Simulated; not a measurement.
# Lattice dynamics of GeBi (built on the sites of a database entry of GeAs)

The cell of GeBi (built on the sites of a database entry of GeAs) is at rest. What are its phonons?

Method: DFT r2SCAN, scalar-relativistic, plane waves, PAW.

The structure was built from a prototype and need not be the compound's stable phase.

**1. The structure**

The structure is tetragonal, space group I4mm (No. 107). Conventional cell: a = 4.097 Å, b = 4.097 Å, c = 6.673 Å, α = 90.00°, β = 90.00°, γ = 90.00°. Nearest to Ge lie 5 Bi at 2.79 to 2.95 Å. Nearest to Bi lie 5 Ge at 2.79 to 2.95 Å. Farther neighbours are not listed.

**2. Linear response at the zone centre**

The cell comes from relaxations at this level that are not shown. The zone centre is the only wavevector solved here; it holds the modes that light can see, as far as symmetry allows. No field response is asked, since the mesh shows no gap.

input.yaml

```yaml
crystal:
  lattice:
    - [-2.0486249387, 2.0486249387, 3.3366386806]
    - [2.0486249387, -2.0486249387, 3.3366386806]
    - [2.0486249387, 2.0486249387, -3.3366386806]
  atoms:
    - { symbol: Ge, position: [-0.0020729796, -0.0020729796, 0.0] }
    - { symbol: Bi, position: [0.4160729796, 0.4160729796, 0.0] }
kpoints:
  mp_grid: { grid: [16, 16, 16] }
hamiltonian:
  xc: r2scan
scf:
  occupations: { method: methfessel_paxton, width: 0.2 }
output:
  eigenvalues: true
phonons:
  method: dfpt
```

Run with:

```
> dft run input.yaml --threads 8 --pin off --max-ram 14336MiB --backend cpu --events-out ev --progress --plain --runs-dir out
```

Numbers of over 12 decimals in the logs are rounded to 6 here.

Output:

```text
Engine: dft, x86_64-unknown-linux-gnu
Pseudopotentials: kind: paw
Pseudopotential: Ge, paw, valence charge 14, recommended cutoff 500 eV (meta_gga), Ge.paw
Pseudopotential: Bi, paw, valence charge 15, recommended cutoff 500 eV (meta_gga), Bi.paw
Functional definition: r2SCAN
  parameter k0 = 0.174
  parameter k1 = 0.065
  parameter a1 = 4.9479
  exchange = r2scan_x(k0 = k0, k1 = k1, a1 = a1)
  correlation = r2scan_c
Crystal: 2 atoms, lattice volume = 56.014 Å³
Basis set: ecut = 500 eV, 1421 PW (Γ), exchange–correlation on 180×180×180 points (125 copies of the dense FFT grid, shifted against one another)
Bands: 19, of which v1, the nominal top of the filled ones, is band 15 counted from 1 (14 counted from 0)
Symmetry: 8 space group operations
k-points: 1098 of 4096 (irreducible under 2 space group operations, time reversal used)
Non-local potential: Ge, projectors of the file, l = 0: 2, l = 1: 2, l = 2: 3, l = 3: 1
Non-local potential: Bi, projectors of the file, l = 0: 2, l = 1: 2, l = 2: 2, l = 3: 2
PAW form: soft (Blöchl's): semilocal exchange-correlation on the pseudo side does not see the compensation charge
PAW frozen core: Ge, regenerated for the run's functional (the file was generated under x = pbe(κ = 0.804, μ = 0.219515), c = pbe(β = 0.066725))
PAW frozen core: Bi, regenerated for the run's functional (the file was generated under x = pbe(κ = 0.804, μ = 0.219515), c = pbe(β = 0.066725))
PAW one-centre angular grid: Ge, 590 points (default); XC on 160 Gauss nodes
PAW one-centre angular grid: Bi, 590 points (default); XC on 160 Gauss nodes
Initial density: superposition of atomic densities (neutral atoms: chi_scale 0, normalization atom), corrected by the library's trained network
Initial wavefunctions: pseudopotential atomic-orbital guess
Functional: x = r2scan, c = r2scan; τ floored in thin density (d = 2e-4 eV/Å³)
SCF iter   1: F=—  HF=-16713.434494 eV  |F-HF|=—  |Δ(HF+E_count)|=         —  Δρ=4.68e-3  dr2=4.71e-3  dr2_τ=1.26e-3  ethr=1.77e-3  ⟨swp⟩=5.6  Hψ=102284  notcnv=0
preconditioner: auto → Kerker (q_TF=auto, 2.445 Å⁻¹)  [metal: Δε(μ)=0.001 eV  Ē_g=23.026 eV  σ=0.200 eV  W_gap=0.00  n_scr=14 (ndim 8)  ℏωp=26.7 eV  f_vac=0.000  D(μ)=0.82/eV (n_scr^D=0)]
SCF iter   2: F=—  HF=-16713.443813 eV  |F-HF|=—  |Δ(HF+E_count)|=   9.32e-3  S|Δr|=    0.00e0  Δρ=2.05e-3  dr2=1.20e-3  dr2_τ=5.00e-5  ethr=1.63e-5  ⟨swp⟩=2.0  Hψ=45625  notcnv=0
SCF iter   3: F=—  HF=-16713.444320 eV  |F-HF|=—  |Δ(HF+E_count)|=   5.07e-4  S|Δr|=    0.00e0  Δρ=1.12e-3  dr2=4.14e-4  dr2_τ=1.21e-5  ethr=4.13e-6  ⟨swp⟩=2.0  Hψ=22091  notcnv=0
SCF iter   4: F=—  HF=-16713.444500 eV  |F-HF|=—  |Δ(HF+E_count)|=   1.80e-4  S|Δr|=    0.00e0  Δρ=2.08e-4  dr2=3.25e-5  dr2_τ=2.55e-7  ethr=1.43e-6  ⟨swp⟩=2.0  Hψ=25698  notcnv=0
SCF iter   5: F=—  HF=-16713.444512 eV  |F-HF|=—  |Δ(HF+E_count)|=   1.20e-5  S|Δr|=    0.00e0  Δρ=6.12e-5  dr2=3.06e-6  dr2_τ=2.42e-8  ethr=1.12e-7  ⟨swp⟩=3.0  Hψ=37347  notcnv=0
SCF iter   6: F=—  HF=-16713.444511 eV  |F-HF|=—  |Δ(HF+E_count)|=   1.12e-6  S|Δr|=    0.00e0  Δρ=1.49e-5  dr2=1.35e-7  dr2_τ=4.98e-9  ethr=1.05e-8  ⟨swp⟩=2.0  Hψ=34170  notcnv=0
SCF iter   7: F=—  HF=-16713.444511 eV  |F-HF|=—  |Δ(HF+E_count)|=   1.65e-8  S|Δr|=    0.00e0  Δρ=3.33e-6  dr2=7.72e-9  dr2_τ=1.30e-10  ethr=4.66e-10  ⟨swp⟩=2.0  Hψ=36738  notcnv=0
SCF iter   8: F=—  HF=-16713.444511 eV  |F-HF|=—  |Δ(HF+E_count)|=   5.39e-9  S|Δr|=    0.00e0  Δρ=8.37e-7  dr2=4.39e-10  dr2_τ=7.93e-12  ethr=2.66e-11  ⟨swp⟩=2.1  Hψ=33927  notcnv=0
SCF iter   9: F=—  HF=-16713.444511 eV  |F-HF|=—  |Δ(HF+E_count)|=  3.93e-10  S|Δr|=    0.00e0  Δρ=2.96e-7  dr2=6.42e-11  dr2_τ=1.02e-12  ethr=1.51e-12  ⟨swp⟩=3.0  Hψ=31951  notcnv=0
SCF iter  10: F=-16713.444511 eV  HF=-16713.444511 eV  |F-HF|=1.46e-11  |Δ(HF+E_count)|=  4.00e-11  S|Δr|=    0.00e0  Δρ=8.24e-8  dr2=5.07e-12  dr2_τ=1.04e-13  ethr=1.00e-12  ⟨swp⟩=6.7  Hψ=97964  notcnv=0
SCF 1 converged in 10 iterations: F = -16713.444511 eV  dr2 = 5.07e-12
  greatest PAW one-centre occupation: 0.998 electrons in one spin orbital (limit 2), on the Ge atom at site 0 (counted from 0), in its partial waves of l = 2
DFPT response loops at Γ: preconditioner auto → Kerker (q_TF=auto, 2.445 Å⁻¹) (partly filled bands, converged f_vac=0.000); β = 1.00, the filter's whole step (`scf.mixing.beta` (0.50) is not read by the response loops under this deck's `scf.mixing.preconditioner`; to damp them name `kerker` or `kerker_dos`, under which they read `scf.mixing.beta`, and type it under 1.00, their step now; both keys bind the ground state too); Broyden in place of MSR1
SCF converged after 10 iterations
Stability not checked: this state was not tested for a lower state beside it, because cold or Methfessel-Paxton smearing, or corrected tetrahedra, fill the levels in a way that the test cannot read (fill_not_monotonic; see scf.lower_state_search)
Free energy (F): -16713.444511 eV
Harris-Foulkes:  -16713.444511 eV  (|F-HF|=1.46e-11)
Internal energy: -16713.443918 eV  (E = F + TS)
E sigma→0 (E₀):  -16713.444363 eV
Entropy (-TS):   -0.000593 eV (-0.296 meV/atom)
Fermi energy:    9.469036 eV
Step filling:    the computed levels leave a gap of 0.0000 eV = 0.0 smearing widths at the electron count; against every level under it full and every level over it empty, smearing changes F+E_penalty+E_count by -0.040 meV and its σ→0 estimate by +0.108 meV
--- Per-component energies (eV) ---
  E_band       = -261.226573
  E_kinetic    = 411.160381
  E_local      = -3920.002888  (includes V_loc(G=0)·N_el)
  E_nonlocal   = 978.575931
  E_hartree    = 1547.312153
  E_xc         = -208.847558
  E_vxc        = -222.954092  (∫ρ·V_xc dr)
  E_paw        = -12720.820937  (= ΣΔE_a)
  E_vpaw       = -617.272330  (= ΣTr[D̂ρ^β])
  E_aug_tail   = -0.000269  (compensation charges beyond the density's cutoff)
  E_vtau       = 14.642406  (kinetic-family band-sum trace: ∫τ·v_τ [+ j·A + Jᵃ·Aᵃ] dr)
  E_ewald      = -2800.610513
  E_core_change = -0.210219  (= ΣΔE_core)
  E_smearing   = -0.000593  (= −TS)
  E_closure    = -0.000000  (closes the sum)
  Σ components = -16713.444511   (vs F -16713.444511, Δ=0.00e0)
--- Band table (eV; the first three rows and the last of 1098) ---
  k-point 0: bands = [... 11 lower, 5.2654, 8.5456, 8.5456, 9.1742, 12.2110, 13.8586, 13.8586, 15.5108]
  k-point 1: bands = [... 11 lower, 4.9103, 8.3904, 8.9830, 9.0859, 12.3008, 13.5333, 13.7491, 15.7691]
  k-point 2: bands = [... 11 lower, 4.2063, 7.9940, 8.5921, 10.2035, 12.4641, 12.5907, 13.4558, 16.3524]
  k-point 1097: bands = [... 11 lower, 1.7098, 6.0580, 6.9367, 6.9367, 13.3151, 16.9373, 16.9373, 17.7494]
--- Phonons (Γ-DFPT): 4 representative perturbations + reference, on 1098 of 4096 k-points (Σ response iterations 32) ---
  k mesh reduced under 2 symmetry operations, with k and −k counted as one. Each operation leaves every solved perturbation unchanged. A smaller set is not considered because the functional reads the kinetic-energy density
  ASR residual: 9.623e-5 → 0.000e0 eV/Å²; symmetrization residual: 3.404e-5 eV/Å²
  ASR residual per site (eV/Å²): 9.62e-5 5.17e-5
  Γ frequencies (cm⁻¹): 0.00 0.00 0.00 128.08 128.08 168.87
  non-analytic LO–TO correction: not included (Born effective charges unavailable; polar crystals: no LO–TO splitting at Γ)
```

Wall time 3.9 min (8 threads of Intel Xeon Platinum 8559C (Emerald Rapids), shared host); peak memory 5.3 GiB.

In the SCF lines HF is the Harris–Foulkes energy and dr2 the Hartree energy of the density residual, in eV; the loop may stop once dr2 is under the threshold and the program's other checks hold. Hψ counts applications of the Hamiltonian.

Numbers from this step:

- volume per atom: 28.01 Å³
- gap on the k-mesh: 0 eV
- sum-rule residual before enforcement: 9.62e-5 eV/Å²
- point group: 4mm
- highest optical mode at the zone centre (no LO-TO term): 168.9 cm⁻¹
- lowest optical zone-centre mode: 128.1 cm⁻¹

Patterns of degenerate modes are one choice out of their space. The modes at Γ (shares of kinetic energy by element, %):

```tsv
mode	frequency (cm⁻¹)	symmetry	Ge %	Bi %
1	0.0	acoustic	26	74
2	0.0	acoustic	26	74
3	0.0	acoustic	26	74
4	128.1	E	74	26
5	128.1	E	74	26
6	168.9	A1	74	26
```

Displacements in mode 4 (128.1 cm⁻¹), the largest set to 1:
```
Ge1  1.00  0.00  0.00
Bi2 -0.35  0.00  0.00
```

Displacements in mode 6 (168.9 cm⁻¹), the largest set to 1:
```
Ge1  0.00  0.00  1.00
Bi2  0.00  0.00 -0.35
```

Before it was imposed, the acoustic sum rule was missed by 9.6e-5 eV/Å². Small misses are needed for a sound result but don't prove that mesh and cutoff are converged. The lowest optical mode is real, 128 cm⁻¹.

**3. Isotope substitution**

An isotope changes the mass and not the force constants, so no new electronic calculation is needed; the shifts show which modes move this element.

The same force constants with the mass of Ge changed from 72.630 to 75.921 u (phonopy, no LO-TO term). Both lists are sorted by frequency; levels can cross, so a row need not hold one and the same mode. Modes under 3 cm⁻¹ are left out. Isotope shifts, by row:

```tsv
q	rank	natural mass (cm⁻¹)	changed mass (cm⁻¹)
0 0 0	4	128.1	126
0 0 0	5	128.1	126
0 0 0	6	168.9	166.1
```

A mode of this element alone would shift by -2.19 %. The highest zone-centre frequency without the field goes from 168.9 to 166.1 cm⁻¹ (-1.6 %). The product of the frequency ratios over all optical modes at Γ is 0.952; the product rule, (m/m′)^(3k/2) (M′/M)^(3/2) with k = 1 such atoms and M the mass of the cell, gives 0.952.

**4. Results**

* space group (within 0.01 Å): I4mm
* volume per atom: 28.0 Å³
* electronic character: no gap on this mesh
* highest optical mode at the zone centre (no LO-TO term): 169 cm⁻¹
* lowest optical zone-centre mode: 128 cm⁻¹
* imaginary modes at Γ (the only wavevector solved): none

The structure is stable against zone-centre distortions, since no mode there is imaginary; other wavevectors were not solved, so zone-boundary instabilities are untested. The optical modes at Γ span 128 to 169 cm⁻¹. No dispersion was computed. The highest mode in this list at Γ, 168.9 cm⁻¹, is mostly motion of Ge (74 % of the kinetic energy). With no gap, or one that is small against the smearing, the frequencies hang on the k mesh and the smearing, most of all near Kohn anomalies. The phonon runs are without spin polarisation, although the cell has an odd electron count. Spin-orbit coupling is left out, which can matter for the heavy elements here. The starting cell was built on a prototype and not taken from a measurement, so the phase need not exist. These are harmonic frequencies at zero temperature: anharmonic shifts, linewidths and thermal expansion are left out.

[Logs are printed without paths, hosts, clocks, repeated set-up lines and the standing remarks that a program may print on its own settings, such as how far it seeks lower states.]

[Hosts, paths, dates, database ids (printed as entryN), source tags and the programs' standing remarks are cut or masked in the printed files.]
